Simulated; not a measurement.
A user runs the unnamed code on FeCu2SnSe4 (I-4, 8 atoms in the cell) and asks whether the run is sound. The aim is a self-consistent single point with DFT, PBEsol, plane waves, default PAW files made with PBE.

The input file:

Input for a build of the unnamed code from before 0.2:
```yaml
# FeCu2SnSe4
crystal:
  lattice:
    - [-2.901910, 2.901910, 5.812910]
    - [2.901910, -2.901910, 5.812910]
    - [2.901910, 2.901910, -5.812910]
  atoms:
    - { symbol: Cu, position: [0.000000, 0.000000, 0.000000] }
    - { symbol: Cu, position: [0.750000, 0.250000, 0.500000] }
    - { symbol: Fe, position: [0.250000, 0.750000, 0.500000], spin: 4.0 }
    - { symbol: Sn, position: [0.500000, 0.500000, 0.000000] }
    - { symbol: Se, position: [0.629000, 0.628000, 0.513000] }
    - { symbol: Se, position: [0.115000, 0.116000, 0.487000] }
    - { symbol: Se, position: [0.372000, 0.885000, 0.001000] }
    - { symbol: Se, position: [0.884000, 0.371000, 0.999000] }
basis:
  ecutwfc: 30
kpoints:
  mp_grid: { grid: [3, 3, 3], shift: [0.5, 0.5, 0.5] }
hamiltonian:
  xc: pbesol
  pseudopotentials: { kind: paw }
magnetization:
  spin_polarized: true
scf:
  occupations: { method: cold, width: 0.136 }
output:
  forces: true
  eigenvalues: true
  stress: true
```

Log, with long lists cut:

```
WARN basis.ecutwfc = 30 eV is below the records' recommended cutoff, and the density's cutoff is lower with it unless basis.ecutrho_ratio is high enough to …
   [... lines left out ...]
k-points: 6 of 27 (time reversal used)
PAW frozen core: Cu, regenerated for the run's functional, and the local potential with it
PAW frozen core: Fe, regenerated for the run's functional, and the local potential with it
PAW frozen core: Sn, regenerated for the run's functional, and the local potential with it
PAW frozen core: Se, regenerated for the run's functional, and the local potential with it
Initial density: superposition of atomic densities (chi_scale 0.1, normalization cell, long waves kept (reshape's long-wave potential 0.03 eV rms))
Starting moments: Σ|m| = 4 μB on 1 of 8 sites
Initial wavefunctions: pseudopotential atomic-orbital guess
Eigensolver: davidson
Functional: x = pbesol(κ = 0.804, μ = 0.12345679012345678), c = pbesol(β = 0.046)
SCF iter   1: F=—  HF=-38084.525588 eV  |F-HF|=—  |Δ(HF+E_count)|=         —  Δρ=1.12e0 (↑1.12e0 ↓1.06e0)  dr2=9.37e3  dr2_m=1.74e1  M=0.005 μB ∫|m|=0.064 μB  β_m=0.30  ethr=3.10e-3  ⟨swp⟩=1.0  Hψ=884  notcnv=0
Mixer restart at iter 1: flushing history
all-band conjugate gradients solve this SCF's bands
preconditioner: auto → none
   [... lines left out ...]
SCF iter  16: F=-28271.953415 eV  HF=-28271.953415 eV  |F-HF|=1.13e-10  |Δ(HF+E_count)|=   1.71e-9  S|Δr|=    0.00e0  Δρ=2.37e-7 (↑2.37e-7 ↓2.28e-7)  dr2=9.12e-12  dr2_m=9.62e-11  M=0.000 μB ∫|m|=0.000 μB  ethr=1.00e-12  ⟨swp⟩=1.6  Hψ=1000  notcnv=0
scf.n_bands, left out: 70 bands are too few, as the levels above may hold too much charge (the free energy left out is about 1.3e0 eV a cell) …
SCF 1 converged in 16 iterations: F = -28271.953415 eV  dr2 = 9.12e-12
the bands leave out some 7.407e-2 electrons a cell, over the threshold 1e-3 (scf.eigensolver.empty_state_threshold) …
   [... lines left out ...]
WARN: the starting moments were not kept: the SCF closed with an absolute magnetisation of 1.9e-5 μB, where they sum to 4 μB in size (1 site) …
Absolute magnetization: 0.0000 μB (∫|ρ↑−ρ↓|, with the PAW one-centre terms)
Free energy (F): -28271.953415 eV
Fermi energy:    52.726107 eV
   [... lines left out ...]
--- Stress (GPa, compression-positive) ---
    -3328.701437      -0.000000      -0.000000
        0.000000   -3328.701437      -0.000000
       -0.000000      -0.000000   -3310.867714
  P = ⅓ Tr σ = -3322.7569 GPa (-33227.569 kbar)
  The stress holds no Pulay correction (an occupied level lies too near the plane-wave cutoff): it is that at fixed plane waves, as pw.x and ABINIT print it
```

Problem. Can these results be used? Check the input.

Solution. The run is not sound. The fault is this: a cutoff meant in Ry typed as a bare number, read as eV. A bare number is read in the key's own unit, and eV, Ry (13.6 eV) and Ha (27.2 eV) lie far apart, so the setting ends up far from the one that was meant. To fix it, convert the value to the unit that the key expects. The run converged in 16 iterations without an error; against the sound input the free energy goes up by 2130 eV/atom, the pressure goes from -4.28 to -3323 GPa, the largest force goes from 0.797 to 132.2 eV/Å and the size of the net moment goes from 0.51 to 0.00 μB/atom.

An input that runs soundly differs in these lines (not the only fix; some lines may just follow from the change or write a value another way):
```diff
-basis:
-  ecutwfc: 30
```

With that input, the run converged in 24 iterations: free energy E − TS (on the zero of these files) -45274.1228 eV; Fermi level (on the code's own zero) 7.99 eV; pressure -4.28 GPa; largest force (vector length) 0.797 eV/Å; size of the cell's spin moment 4.06 μB (DFT, PBEsol, plane waves, default PAW files made with PBE).

On the sound input: the starting cell was generated: these elements placed on a structure prototype, without a prior relaxation; it need not be a known phase or ordering of this composition. With one magnetic atom in the cell only a parallel order is possible. With a pressure of about -4 GPa the cell is away from its equilibrium volume at this level. The unnamed code's pressure includes its estimate of the finite-basis (Pulay) stress. Without a gap this mesh is coarse (it stands for a supercell whose shortest vector is 17 Å).
